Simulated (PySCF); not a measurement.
Sn(OH)3(SiH3) (H6O3SiSn), SMILES [SiH3][Sn]([OH])([OH])[OH]. Geometry optimised at PBE0-D3(BJ)/def2-SVP. The structure was generated by enumeration; whether it is a known compound was not checked. The def2 effective core potentials stand for the cores of Sn; spin–orbit coupling is left out. The values are those of a single conformer.

Computed equilibrium geometry at PBE0-D3(BJ)/def2-SVP (PySCF confirms it by a frequency run) as a Z-matrix, and its point group (one conformer of several):
point group C3.
```
Sn
O 1 1.9847
H 2 0.9657 1 109.82
O 1 1.9847 2 104.97 3 1.48
H 4 0.9657 1 109.82 2 -108.91
O 1 1.9847 2 104.97 3 -108.91
H 6 0.9657 1 109.82 2 1.48
Si 1 2.5584 2 113.66 3 126.29
H 8 1.4904 1 108.37 2 52.92
H 8 1.4904 9 110.55 1 118.62
H 8 1.4904 9 110.55 10 122.75
```
